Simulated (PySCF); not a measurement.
A series of substituents X on one scaffold: CF3-X. Isolated molecules, 0 K electronic values unless said otherwise. Strings in code marks are SMILES.

The HOMO from two functionals at the same geometries (B3LYP-D3(BJ)/def2-TZVP), both in PySCF: PBE-D3(BJ)/def2-TZVP and ωB97X-D3(BJ)/def2-TZVP. 

```csv
species,ωB97X-D3(BJ)/def2-TZVP (eV)
X = H (`FC(F)F`),-14.02
X = methyl,-13.53
X = fluoro,-15.27
X = chloro (`FC(F)(F)Cl`),-12.65
X = bromo (`FC(F)(F)Br`),-11.70
X = iodo,-10.67
X = hydroxy (`OC(F)(F)F`),-13.24
X = germyl (`[GeH3][C](F)(F)F`),-11.84
X = selanyl,-10.13
```

What does PBE-D3(BJ)/def2-TZVP give for each?


- X = H (`FC(F)F`): -9.46
- X = methyl: -9.13
- X = fluoro: -10.33
- X = chloro (`FC(F)(F)Cl`): -8.46
- X = bromo (`FC(F)(F)Br`): -7.76
- X = iodo: -7.02
- X = hydroxy (`OC(F)(F)F`): -8.59
- X = germyl (`[GeH3][C](F)(F)F`): -7.88
- X = selanyl: -6.40
Over these rows, drawn at random from the members with no instability flagged (it was tested for open shells, ions and some series alone), PBE minus ωB97X-D3(BJ): mean +4.22 eV, from +3.65 eV to +4.93 eV.
